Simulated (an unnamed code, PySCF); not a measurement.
This singlet lies 1.16 eV below the relaxed triplet at the level frozen-core CCSD(T)/cc-pVDZ // B3LYP-D3(BJ)/def2-TZVP (unnamed code).

C2H6Ge, SMILES `[CH3][Ge][CH3]` (lower singlet) (charge 0, multiplicity 1)

Computed with PBE-D3(BJ)/def2-TZVP // B3LYP-D3(BJ)/def2-TZVP in PySCF 2.14.0.

- HOMO = -5.05 eV
- dipole moment = 0.75 D
- HOMO–LUMO gap = 2.03 eV
- LUMO = -3.02 eV
- total energy = -2156.3963 Ha
- cost = roughly 40 core-seconds

```xyz
9

C      1.4826    -0.0568    -0.0961
Ge     0.1078    -0.2406     1.3604
C     -1.4775     0.0455     0.1562
H      2.4966     0.0461     0.2889
H      1.4363    -0.9731    -0.6976
H      1.2553     0.7765    -0.7660
H     -1.3753    -0.4963    -0.7876
H     -2.4226    -0.2160     0.6309
H     -1.5030     1.1146    -0.0891
```
Charge 0, spin multiplicity 1.
